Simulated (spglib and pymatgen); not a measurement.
**DySnPt structure problem**

A powder of DySnPt is hexagonal.

Simulated powder pattern, Ag Kα, λ = 0.560885 Å (kinematic, ideal powder, no thermal factors, no anomalous dispersion; the 18 strongest lines at most, above 1 %, up to 2θ = 30°):

```csv
2θ (°),I/Imax (%)
8.62,14
9.44,10
11.78,81
12.79,100
13.18,32
14.95,50
15.44,41
16.07,30
17.99,10
19.72,12
20.84,18
22.02,34
22.93,11
23.25,41
25.74,11
26.23,13
26.34,14
28.13,12
```

**Question.** What lattice and cell parameters give these lines?

**Answer.** Centring P, a = 7.4670 Å, b = 7.4670 Å, c = 4.0121 Å, α = 90.00°, β = 90.00°, γ = 120.00°. Lines: 8.62° (1 1 -2 0), 9.44° (1 0 -1 1), 11.78° (1 1 -2 1), 12.79° (2 0 -2 1), 13.18° (2 1 -3 0), 14.95° (3 0 -3 0), 15.44° (2 1 -3 1), 16.07° (0002), 17.99° (3 1 -4 0), 19.72° (3 1 -4 1), 20.84° (2 1 -3 2), 22.02° (3 0 -3 2), 22.93° (4 1 -5 0), 23.25° (3 2 -5 1), 25.74° (1 1 -2 3)+(4 0 -4 2), 26.23° (2 0 -2 3), 26.34° (5 0 -5 1), 28.13° (4 1 -5 2). The structure behind the pattern has space group P-62m (No. 189); the lines alone need not fix it.

Structure: Materials Project mp-1078760, relaxed with DFT. Analysis: spglib and pymatgen, 0.01 Å.
